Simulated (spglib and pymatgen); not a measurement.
**PrB₂ClO₄ in P-1**

Space group P-1 (No. 2); a = 4.2180 Å, b = 6.5656 Å, c = 8.0962 Å, α = 82.21°, β = 88.98°, γ = 72.11°

| atom | site | symmetry | x | y | z |
|---|---|---|---|---|---|
| Pr | 2i | 1 | 0.2102 | 0.0322 | 0.2217 |
| B | 2i | 1 | 0.1698 | 0.3483 | 0.8531 |
| B | 2i | 1 | 0.4334 | 0.4375 | 0.1942 |
| Cl | 2i | 1 | 0.1457 | 0.2030 | 0.5422 |
| O | 2i | 1 | 0.6316 | 0.2357 | 0.2095 |
| O | 2i | 1 | 0.0948 | 0.4641 | 0.1760 |
| O | 2i | 1 | 0.1634 | 0.1518 | 0.9209 |
| O | 2i | 1 | 0.5167 | 0.6280 | 0.1830 |

Generate every atomic position in the conventional cell.

16 atoms, in fractional coordinates:

```tsv
atom	x	y	z
Pr	0.2102	0.0322	0.2217
Pr	0.7898	0.9678	0.7783
B	0.1698	0.3483	0.8531
B	0.8302	0.6517	0.1469
B	0.4334	0.4375	0.1942
B	0.5666	0.5625	0.8058
Cl	0.1457	0.2030	0.5422
Cl	0.8543	0.7970	0.4578
O	0.3684	0.7643	0.7905
O	0.6316	0.2357	0.2095
O	0.0948	0.4641	0.1760
O	0.9052	0.5359	0.8240
O	0.1634	0.1518	0.9209
O	0.8366	0.8482	0.0791
O	0.4833	0.3720	0.8170
O	0.5167	0.6280	0.1830
```

The structure is the DFT-relaxed one (GGA, GGA+U or r2SCAN) of Materials Project entry mp-556450. (spglib and pymatgen; tolerance 0.01 Å.)
